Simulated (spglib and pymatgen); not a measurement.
A powder of Lu2C is trigonal.

Simulated powder pattern, Fe Kα, λ = 1.93735 Å (kinematic, ideal powder, no thermal factors, no anomalous dispersion; the 18 strongest lines at most, above 1 %, up to 2θ = 90°):

```
2θ (°)  I/Imax (%)
------  ----------
19.10          9.1
38.76           31
39.59          100
45.80           74
50.05          3.8
59.71          2.6
60.31          6.0
66.20           22
67.34           27
70.72          1.7
79.44           11
80.50           27
81.03           15
83.17          3.1
85.27           14
86.86          5.2
```

**Question.** What lattice and cell parameters give these lines?

**Answer.** Centring R, a = b = 3.4945 Å, c = 17.5130 Å, α = β = 90.00°, γ = 120.00°. Lines: 19.10° (0003), 38.76° (0006), 39.59° (0 1 -1 2), 45.80° (1 0 -1 4), 50.05° (0 1 -1 5), 59.71° (0009), 60.31° (1 0 -1 7), 66.20° (0 1 -1 8), 67.34° (1 1 -2 0), 70.72° (1 1 -2 3), 79.44° (1 0 -1 10), 80.50° (1 1 -2 6), 81.03° (2 0 -2 2), 83.17° (0 0 0 12), 85.27° (0 2 -2 4), 86.86° (0 1 -1 11). The structure behind the pattern has space group R-3m, hexagonal axes (No. 166); the lines alone need not fix it.

Coordinates from mp-1222310 of the Materials Project (computed, not measured). (spglib and pymatgen; tolerance 0.01 Å.)
